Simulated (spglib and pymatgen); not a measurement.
Simulated powder pattern, Cu Kα1, λ = 1.54056 Å (kinematic, ideal powder, no thermal factors, no anomalous dispersion; the 14 strongest lines at most, above 1 %, up to 2θ = 90°):

```json
[
 {"2θ (°)": "17.76", "I/Imax (%)": "23"},
 {"2θ (°)": "22.56", "I/Imax (%)": "57"},
 {"2θ (°)": "29.45", "I/Imax (%)": "62"},
 {"2θ (°)": "34.09", "I/Imax (%)": "100"},
 {"2θ (°)": "34.60", "I/Imax (%)": "41"},
 {"2θ (°)": "42.13", "I/Imax (%)": "46"},
 {"2θ (°)": "47.14", "I/Imax (%)": "15"},
 {"2θ (°)": "48.31", "I/Imax (%)": "16"},
 {"2θ (°)": "50.39", "I/Imax (%)": "18"},
 {"2θ (°)": "55.27", "I/Imax (%)": "51"},
 {"2θ (°)": "61.11", "I/Imax (%)": "15"},
 {"2θ (°)": "63.78", "I/Imax (%)": "19"},
 {"2θ (°)": "67.72", "I/Imax (%)": "15"},
 {"2θ (°)": "86.97", "I/Imax (%)": "15"}
]
```

### Question
Pick the candidate that matches the pattern.
A. La(SiAu)2, I4/mmm (No. 139), a = b = 4.3838 Å, c = 10.1866 Å, α = β = γ = 90.00°
B. Gd(SiOs)2, I4/mmm (No. 139), a = b = 4.1817 Å, c = 9.6601 Å, α = β = γ = 90.00°
C. LaSi3Os, I4mm (No. 107), a = b = 4.2859 Å, c = 9.9799 Å, α = β = γ = 90.00°
D. NdSi3Os, I4mm (No. 107), a = b = 4.2427 Å, c = 9.9401 Å, α = β = γ = 90.00°

### Answer
C, LaSi3Os, I4mm (No. 107), a = b = 4.2859 Å, c = 9.9799 Å, α = β = γ = 90.00°

Other candidates: NdSi3Os, DFT-relaxed, Materials Project mp-1068775; Gd(SiOs)2, DFT-relaxed, Materials Project mp-21408; La(SiAu)2, DFT-relaxed, Materials Project mp-11859.

Structure: Materials Project mp-1069882, relaxed with DFT. By spglib and pymatgen, symprec 0.01 Å.
